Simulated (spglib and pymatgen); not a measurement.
```cif
data_Ag32Ca12N2
_chemical_formula_sum 'Ca12 Ag32 N2'
_space_group_name_H-M_alt 'Im-3m'
_space_group_IT_number 229
_space_group_name_Hall '-I 4 2 3'
_cell_length_a 9.79108
_cell_length_b 9.79108
_cell_length_c 9.79108
_cell_angle_alpha 90.000
_cell_angle_beta 90.000
_cell_angle_gamma 90.000
loop_
_atom_site_label
_atom_site_type_symbol
_atom_site_symmetry_multiplicity
_atom_site_Wyckoff_symbol
_atom_site_fract_x
_atom_site_fract_y
_atom_site_fract_z
_atom_site_occupancy
Ca1 Ca 12 e 0.00000 0.00000 0.25557 1
Ag1 Ag 8 c 0.25000 0.25000 0.25000 1
Ag2 Ag 24 h 0.00000 0.34698 0.34698 1
N1 N 2 a 0.00000 0.00000 0.00000 1
```

**Question.** Do the factor-group analysis of the Γ-point phonons.

**Answer.** Point group m-3m, 23 atoms in the primitive cell, 69 modes. Γ = 2A1g + A2g + 3Eg + 3T1g + 3T2g + 2A2u + 2Eu + 8T1u + 4T2u. Acoustic: T1u. IR active: 7T1u. Raman active: 2A1g + 3Eg + 3T2g. Silent: A2g + 3T1g + 2A2u + 2Eu + 4T2u. (Labels as in phonopy's character tables, standard setting.)

The structure is the DFT-relaxed one (GGA, GGA+U or r2SCAN) of Materials Project entry mp-542496. Analysis: spglib and pymatgen, 0.01 Å.
